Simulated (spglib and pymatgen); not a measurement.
Space group Pnma (No. 62); a = 5.8191 Å, b = 8.0492 Å, c = 5.6221 Å, α = 90.00°, β = 90.00°, γ = 90.00°

```
atom  site  symmetry       x       y       z
----  ----  --------  ------  ------  ------
Ce      4c       .m.  0.0547  0.2500  0.9870
Sc      4b        -1  0.0000  0.0000  0.5000
O       4c       .m.  0.4607  0.2500  0.1071
O       8d         1  0.1995  0.5558  0.1981
```

### Question
Decompose the zone-centre vibrations into irreducible representations and say which are IR or Raman active.

### Answer
Point group mmm, 20 atoms in the primitive cell, 60 modes. Γ = 7Ag + 5B1g + 7B2g + 5B3g + 8Au + 10B1u + 8B2u + 10B3u. Acoustic: B1u + B2u + B3u. IR active: 9B1u + 7B2u + 9B3u. Raman active: 7Ag + 5B1g + 7B2g + 5B3g. Silent: 8Au. (Labels as in phonopy's character tables, standard setting.)

The structure is the DFT-relaxed one (GGA, GGA+U or r2SCAN) of Materials Project entry mp-777413. Analysis: spglib and pymatgen, 0.01 Å.
